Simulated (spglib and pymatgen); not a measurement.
## Eu5Si3 in I4/mcm

Space group I4/mcm (No. 140); a = b = 7.826 Å, c = 14.900 Å, α = β = γ = 90.00°

```
atom  site  symmetry       x       y       z
----  ----  --------  ------  ------  ------
Eu     16l       ..m  0.1776  0.3224  0.1459
Eu      4c     4/m..  0.0000  0.0000  0.0000
Si      8h      m.2m  0.3911  0.1089  0.0000
Si      4a       422  0.0000  0.0000  0.2500
```

Q: Generate every atomic position in the conventional cell.

A: 32 atoms, in fractional coordinates:

| atom | x | y | z |
|---|---|---|---|
| Eu | 0.1776 | 0.3224 | 0.1459 |
| Eu | 0.1776 | 0.3224 | 0.8541 |
| Eu | 0.1776 | 0.6776 | 0.3541 |
| Eu | 0.1776 | 0.6776 | 0.6459 |
| Eu | 0.3224 | 0.1776 | 0.3541 |
| Eu | 0.3224 | 0.1776 | 0.6459 |
| Eu | 0.3224 | 0.8224 | 0.1459 |
| Eu | 0.3224 | 0.8224 | 0.8541 |
| Eu | 0.6776 | 0.1776 | 0.1459 |
| Eu | 0.6776 | 0.1776 | 0.8541 |
| Eu | 0.6776 | 0.8224 | 0.3541 |
| Eu | 0.6776 | 0.8224 | 0.6459 |
| Eu | 0.8224 | 0.3224 | 0.3541 |
| Eu | 0.8224 | 0.3224 | 0.6459 |
| Eu | 0.8224 | 0.6776 | 0.1459 |
| Eu | 0.8224 | 0.6776 | 0.8541 |
| Eu | 0.0000 | 0.0000 | 0.0000 |
| Eu | 0.0000 | 0.0000 | 0.5000 |
| Eu | 0.5000 | 0.5000 | 0.0000 |
| Eu | 0.5000 | 0.5000 | 0.5000 |
| Si | 0.1089 | 0.3911 | 0.5000 |
| Si | 0.1089 | 0.6089 | 0.0000 |
| Si | 0.3911 | 0.1089 | 0.0000 |
| Si | 0.3911 | 0.8911 | 0.5000 |
| Si | 0.6089 | 0.1089 | 0.5000 |
| Si | 0.6089 | 0.8911 | 0.0000 |
| Si | 0.8911 | 0.3911 | 0.0000 |
| Si | 0.8911 | 0.6089 | 0.5000 |
| Si | 0.0000 | 0.0000 | 0.2500 |
| Si | 0.0000 | 0.0000 | 0.7500 |
| Si | 0.5000 | 0.5000 | 0.2500 |
| Si | 0.5000 | 0.5000 | 0.7500 |

The structure is the DFT-relaxed one (GGA, GGA+U or r2SCAN) of Materials Project entry mp-1190061. Analysis: spglib and pymatgen, 0.01 Å.
